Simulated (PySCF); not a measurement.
Gas-phase reaction: 2 CH₂Cl₂ + 4 C₃H₇ (n-propyl) = 2 CHCl₂ + 3 C₄H₁₀ (n-butane)

Computed with PySCF and rigid-rotor harmonic-oscillator thermochemistry at 1 bar. † marks an energy on the PBE0/def2-TZVP geometry and frequencies; other levels use their own. 6-31G* has spherical d functions here. Open shells (unrestricted): C₃H₇ (n-propyl) (multiplicity 2), CHCl₂ (multiplicity 2); the rest are closed-shell singlets. B3LYP is the form with VWN-RPA correlation. CHCl₂: computed as isolated molecules; such fragments, hydroxides, amides, oligomers or adducts are transient or little studied in the gas.

BLYP/def2-TZVP† gives ΔH°(298 K) = -376 kJ.

What do M06-2X/def2-TZVP†, B3LYP/6-31G*, ωB97X-V/def2-TZVP† give?

M06-2X/def2-TZVP†: -411 kJ; B3LYP/6-31G*: -398 kJ; ωB97X-V/def2-TZVP†: -425 kJ. For scale, ΔH°(298 K) is -376 kJ at this level, -419 kJ at ωB97M-V/def2-TZVP†, and runs from -608 to -253 kJ over the 18 levels computed.
